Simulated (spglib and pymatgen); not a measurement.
Ba3TmIrRuO9: a form to analyse

Space group P6₃mc (No. 186); a = b = 5.926 Å, c = 14.610 Å, α = β = 90.00°, γ = 120.00°

```csv
atom,site,symmetry,x,y,z
Ba,2b,3m.,0.6667,0.3333,0.4062
Ba,2b,3m.,0.6667,0.3333,0.0940
Ba,2a,3m.,0.0000,0.0000,0.2499
Tm,2a,3m.,0.0000,0.0000,0.0008
Ru,2b,3m.,0.3333,0.6667,0.3378
Ir,2b,3m.,0.3333,0.6667,0.1635
O,6c,.m.,0.0195,0.5098,0.2504
O,6c,.m.,0.1753,0.3506,0.4131
O,6c,.m.,0.1744,0.3489,0.0858
```

Primitive lattice vectors (Å):
```
 5.9264   0.0000   0.0000
-2.9632   5.1324   0.0000
 0.0000   0.0000  14.6104
```

Q: Give the reciprocal lattice vectors (with 2π) and the volume of the Brillouin zone.

A: rows in 1/Å:
```
1.0602  0.6121  0.0000
0.0000  1.2242  0.0000
0.0000  0.0000  0.4300
```

Zone volume 0.5582 Å⁻³.

Q: Reduce the Γ-centred 6×6×2 Monkhorst–Pack mesh by symmetry and time reversal: how many points are left?

A: 14 of 72.

Q: Which high-symmetry points and path would a band plot use?

A: One answer among several that fit: the path of Hinuma et al. (seekpath, lattice type hP2): Γ–M, M–K, K–Γ, Γ–A, A–L, L–H, H–A, L–M, H–K.

```csv
point,k1,k2,k3
Γ,0.0000,0.0000,0.0000
M,0.5000,0.0000,0.0000
K,0.3333,0.3333,0.0000
A,0.0000,0.0000,0.5000
L,0.5000,0.0000,0.5000
H,0.3333,0.3333,0.5000
```

Coordinates from mp-1227963 of the Materials Project (computed, not measured). Analysis: spglib and pymatgen, 0.01 Å.
